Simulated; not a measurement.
System: BeF, net charge 1, singlet state. 
Structure (B3LYP-D3(BJ)/def2-TZVP minimum search):
```xyz
2

Be     0.0000     0.0000    -0.9158
F      0.0000     0.0000     0.4070
```
Charge +1, spin multiplicity 1.

Basis-set convergence of Hartree-Fock and CCSD correlation energies (hartree) with the program. Valence correlation only, unless marked. Spin-orbit coupling is left out. Non-relativistic.

```tsv
basis	functions	E(HF)	E(corr, CCSD)
def2-SVP	23	-113.67254	-0.20865
def2-TZVPP	50	-113.83026	-0.27345
def2-QZVPP	93	-113.84343	-0.29893
```

Extrapolating the two largest sets (X = 3 and 4) as X^-3: E(corr) = (64·(-0.29893) - 27·(-0.27345))/37 = -0.3175 Eh, an estimate of the basis-set limit. The largest set recovers 94.1 % of it, the smallest 65.7 %.
